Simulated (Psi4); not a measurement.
Approach curve of the dimer C4H4S ··· COS (SMILES c1ccsc1 and O=C=S). Monomers: optimised at B3LYP-D3(BJ) (def2-TZVP), held rigid. Orientation: lowest of the rigid-body minima from ten starts at GFN2-xTB. R is the distance of the centres of mass, along which the second monomer moves.

Computed with SAPT0/jun-cc-pVDZ, frozen core run with Psi4.

Components in kcal/mol:

| R / Å | electrostatics | exchange | induction | dispersion | total |
|---|---|---|---|---|---|
| 2.86 | -17.29 | 39.72 | -3.26 | -12.25 | 6.92 |
| 3.05 | -10.20 | 22.70 | -1.91 | -8.98 | 1.61 |
| 3.19 | -6.94 | 14.95 | -1.29 | -7.18 | -0.46 |
| 3.43 | -3.63 | 7.25 | -0.66 | -4.94 | -1.98 |
| 3.65 | -2.05 | 3.71 | -0.36 | -3.54 | -2.24 |
| 3.83 | -1.31 | 2.14 | -0.22 | -2.72 | -2.11 |
| 4.11 | -0.69 | 0.91 | -0.10 | -1.83 | -1.71 |
| 4.40 | -0.39 | 0.37 | -0.05 | -1.23 | -1.30 |
| 4.91 | -0.18 | 0.07 | -0.02 | -0.64 | -0.77 |
| 5.63 | -0.09 | 0.01 | -0.01 | -0.28 | -0.37 |
| 6.61 | -0.04 | 0.00 | 0.00 | -0.11 | -0.15 |
| 7.95 | -0.02 | 0.00 | 0.00 | -0.04 | -0.06 |
